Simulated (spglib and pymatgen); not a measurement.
Space group P31c (No. 159); a = 6.324 Å, b = 6.324 Å, c = 10.244 Å, α = 90.00°, β = 90.00°, γ = 120.00°

```tsv
atom	site	symmetry	x	y	z
Ba	2b	3..	0.6667	0.3333	0.4813
Yb	2b	3..	0.3333	0.6667	0.3622
Co	6c	1	0.3273	0.1766	0.1784
Co	2a	3..	0.0000	0.0000	0.4755
O	6c	1	0.2222	0.3322	0.4932
O	2a	3..	0.0000	0.0000	0.2603
O	6c	1	0.4931	0.0149	0.2356
```

Task: List all atoms of the conventional cell.

Result: 26 atoms, in fractional coordinates:

| atom | x | y | z |
|---|---|---|---|
| Ba | 0.3333 | 0.6667 | 0.9813 |
| Ba | 0.6667 | 0.3333 | 0.4813 |
| Yb | 0.3333 | 0.6667 | 0.3622 |
| Yb | 0.6667 | 0.3333 | 0.8622 |
| Co | 0.1507 | 0.8234 | 0.6784 |
| Co | 0.1766 | 0.3273 | 0.6784 |
| Co | 0.3273 | 0.1766 | 0.1784 |
| Co | 0.6727 | 0.8493 | 0.6784 |
| Co | 0.8234 | 0.1507 | 0.1784 |
| Co | 0.8493 | 0.6727 | 0.1784 |
| Co | 0.0000 | 0.0000 | 0.4755 |
| Co | 0.0000 | 0.0000 | 0.9755 |
| O | 0.1100 | 0.7778 | 0.4932 |
| O | 0.2222 | 0.3322 | 0.4932 |
| O | 0.3322 | 0.2222 | 0.9932 |
| O | 0.6678 | 0.8900 | 0.4932 |
| O | 0.7778 | 0.1100 | 0.9932 |
| O | 0.8900 | 0.6678 | 0.9932 |
| O | 0.0000 | 0.0000 | 0.2603 |
| O | 0.0000 | 0.0000 | 0.7603 |
| O | 0.0149 | 0.4931 | 0.7356 |
| O | 0.4782 | 0.9851 | 0.7356 |
| O | 0.4931 | 0.0149 | 0.2356 |
| O | 0.5069 | 0.5218 | 0.7356 |
| O | 0.5218 | 0.5069 | 0.2356 |
| O | 0.9851 | 0.4782 | 0.2356 |

Coordinates from mp-22245 of the Materials Project (computed, not measured). Worked out with spglib and pymatgen to 0.01 Å.
